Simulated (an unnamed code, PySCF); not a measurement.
Bond stretch in SiH, doublet.

Levels: UMP2 = MP2 on UHF/cc-pVTZ, frozen core (unnamed code); NEVPT4(SD) = FIC NEVPT4(SD) on CASSCF(5,5)/cc-pVTZ, frozen core (unnamed code); UKS-B3LYP/3-21G = unrestricted B3LYP/3-21G run with PySCF 2.14.0; UCCSD = CCSD on UHF/cc-pVTZ, frozen core (unnamed code); UHF/cc-pVTZ (unnamed code).

Energies are in kcal/mol, each relative to the lowest point of its own curve near equilibrium.

```
R / Å  UMP2  NEVPT4(SD)  UKS-B3LYP/3-21G  UCCSD   UHF
-----  ----  ----------  ---------------  -----  ----
1.15   47.1        45.8             51.5   45.6  45.0
1.22   27.9        26.9             31.3   26.7  26.1
1.28   16.6        15.7             19.2   15.6  15.1
1.38    5.3         4.8              6.7    4.7   4.3
1.45    1.5         1.2              2.2    1.2   0.9
1.48      …         0.5              1.1    0.4   0.3
1.53    0.0         0.0              0.1    0.0   0.0
1.59    0.5         0.6              0.0    0.6     …
1.61    1.0         1.0              0.2    1.0     …
1.70    4.2         3.8              2.2    4.0   4.7
1.78    8.2         7.3              5.1    7.7   8.9
1.91   16.0        14.3             11.1   14.9  17.0
2.07   26.9        23.6                …   24.7  27.9
2.31      …        37.0             33.5   39.4  39.9
2.52   55.3        47.1             44.4   50.5  45.3
2.77   61.0        56.3             58.0   60.1  48.6
3.02   63.9        62.5             65.0   65.7  50.2
3.40   65.8        67.4             70.6   69.2     …
3.78   66.5        69.2             73.2   70.3  51.6
4.17   66.8        69.9             74.3   70.7  51.8
4.62   66.9        71.3             74.8   70.8  51.8
5.29   66.9           —             75.0   70.9  51.9
6.11   66.9           —             75.0   70.9  51.9
```

**Question.** What belongs in the gaps?

**Answer.** 
- 1.48, UMP2: 0.6
- 1.59, UHF: 0.8
- 1.61, UHF: 1.3
- 2.07, UKS-B3LYP/3-21G: 19.8
- 2.31, UMP2: 46.1
- 3.40, UHF: 51.3

Dashes: no converged value, or the column stops at the first point that the program doubted or that broke a chosen test of continuity, which isn't proof of a fault.

The unrestricted determinant behind UMP2, UCCSD, UHF is spin-contaminated at 1.15 to 1.28, 2.31 to 6.11 Å (<S²> up to 1.8, against 0.75 for a pure doublet). The unrestricted determinant behind UKS-B3LYP/3-21G is spin-contaminated at 2.52 to 6.11 Å (<S²> up to 1.8, against 0.75 for a pure doublet).
